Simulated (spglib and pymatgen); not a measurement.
## Re₃Rh in P6₃/mmc

Space group P6₃/mmc (No. 194); a = 5.526 Å, b = 5.526 Å, c = 4.385 Å, α = 90.00°, β = 90.00°, γ = 120.00°

| atom | site | symmetry | x | y | z |
|---|---|---|---|---|---|
| Re | 6h | mm2 | 0.1612 | 0.3224 | 0.2500 |
| Rh | 2d | -6m2 | 0.6667 | 0.3333 | 0.2500 |

The cell is strained by -3 % along [111]; perpendicular directions and fractional coordinates are kept.

Question: What space group results, and how do the sites split?

Answer: Monoclinic, point group 2/m (order 4, from 24), Pearson symbol mS16. Geometry alone; nothing is said of energy. Sites in one of the equivalent settings:

Space group C2/c (No. 15); a = 5.4245 Å, b = 9.5706 Å, c = 4.3347 Å, α = 90.00°, β = 91.70°, γ = 90.00°

```
atom  site  symmetry       x       y       z
----  ----  --------  ------  ------  ------
Re      8f         1  0.2582  0.4194  0.2500
Re      4e         2  0.0000  0.1612  0.2500
Rh      4e         2  0.0000  0.6667  0.2500
```

Structure: Materials Project mp-1186923, relaxed with DFT. By spglib and pymatgen, symprec 0.01 Å.
